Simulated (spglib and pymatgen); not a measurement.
# Ba(AlGe)2 in I4/mmm

Space group I4/mmm (No. 139); a = b = 4.1679 Å, c = 13.7843 Å, α = β = γ = 90.00°

```tsv
atom	site	symmetry	x	y	z
Ba	2a	4/mmm	0.0000	0.0000	0.0000
Al	4d	-4m2	0.0000	0.5000	0.2500
Ge	4e	4mm	0.0000	0.0000	0.3607
```

Q: Decompose the zone-centre vibrations into irreducible representations and say which are IR or Raman active.

A: Point group 4/mmm, 5 atoms in the primitive cell, 15 modes. Γ = A1g + B1g + 2Eg + 3A2u + 3Eu. Acoustic: A2u + Eu. IR active: 2A2u + 2Eu. Raman active: A1g + B1g + 2Eg. Silent: none. (Labels as in phonopy's character tables, standard setting.)

The structure is the DFT-relaxed one (GGA, GGA+U or r2SCAN) of Materials Project entry mp-31059. (spglib and pymatgen; tolerance 0.01 Å.)
